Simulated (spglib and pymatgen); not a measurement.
**SmDy₃ in P6₃/mmc**

Space group P6₃/mmc (No. 194); a = 7.3339 Å, b = 7.3339 Å, c = 5.6166 Å, α = 90.00°, β = 90.00°, γ = 120.00°

```csv
atom,site,symmetry,x,y,z
Sm,2d,-6m2,0.6667,0.3333,0.2500
Dy,6h,mm2,0.1656,0.3311,0.2500
```

Question: Decompose the zone-centre vibrations into irreducible representations and say which are IR or Raman active.

Answer: Point group 6/mmm, 8 atoms in the primitive cell, 24 modes. Γ = A1g + A2g + 2B1g + E1g + 3E2g + 2A2u + B1u + B2u + 3E1u + E2u. Acoustic: A2u + E1u. IR active: A2u + 2E1u. Raman active: A1g + E1g + 3E2g. Silent: A2g + 2B1g + B1u + B2u + E2u. (Labels as in phonopy's character tables, standard setting.)

Structure: Materials Project mp-972534, relaxed with DFT. Analysis: spglib and pymatgen, 0.01 Å.
